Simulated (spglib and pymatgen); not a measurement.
Space group C2/m (No. 12); a = 12.7257 Å, b = 3.8626 Å, c = 9.5990 Å, α = 90.00°, β = 91.46°, γ = 90.00°

```tsv
atom	site	symmetry	x	y	z
Mn	2a	2/m	0.0000	0.0000	0.0000
Mn	2c	2/m	0.5000	0.5000	0.5000
Sb	4i	m	0.2896	0.0000	0.1906
S	4i	m	0.1380	0.5000	0.0505
S	4i	m	0.0745	0.0000	0.7576
Br	4i	m	0.3673	0.0000	0.5692
```

Problem. List all atoms of the conventional cell.

Solution. 20 atoms, in fractional coordinates:

```json
[
 {"atom": "Mn", "x": "0.0000", "y": "0.0000", "z": "0.0000"},
 {"atom": "Mn", "x": "0.5000", "y": "0.5000", "z": "0.0000"},
 {"atom": "Mn", "x": "0.0000", "y": "0.0000", "z": "0.5000"},
 {"atom": "Mn", "x": "0.5000", "y": "0.5000", "z": "0.5000"},
 {"atom": "Sb", "x": "0.2104", "y": "0.5000", "z": "0.8094"},
 {"atom": "Sb", "x": "0.2896", "y": "0.0000", "z": "0.1906"},
 {"atom": "Sb", "x": "0.7104", "y": "0.0000", "z": "0.8094"},
 {"atom": "Sb", "x": "0.7896", "y": "0.5000", "z": "0.1906"},
 {"atom": "S", "x": "0.1380", "y": "0.5000", "z": "0.0505"},
 {"atom": "S", "x": "0.3620", "y": "0.0000", "z": "0.9495"},
 {"atom": "S", "x": "0.6380", "y": "0.0000", "z": "0.0505"},
 {"atom": "S", "x": "0.8620", "y": "0.5000", "z": "0.9495"},
 {"atom": "S", "x": "0.0745", "y": "0.0000", "z": "0.7576"},
 {"atom": "S", "x": "0.4255", "y": "0.5000", "z": "0.2424"},
 {"atom": "S", "x": "0.5745", "y": "0.5000", "z": "0.7576"},
 {"atom": "S", "x": "0.9255", "y": "0.0000", "z": "0.2424"},
 {"atom": "Br", "x": "0.1327", "y": "0.5000", "z": "0.4308"},
 {"atom": "Br", "x": "0.3673", "y": "0.0000", "z": "0.5692"},
 {"atom": "Br", "x": "0.6327", "y": "0.0000", "z": "0.4308"},
 {"atom": "Br", "x": "0.8673", "y": "0.5000", "z": "0.5692"}
]
```

Structure: Materials Project mp-554061, relaxed with DFT. (spglib and pymatgen; tolerance 0.01 Å.)
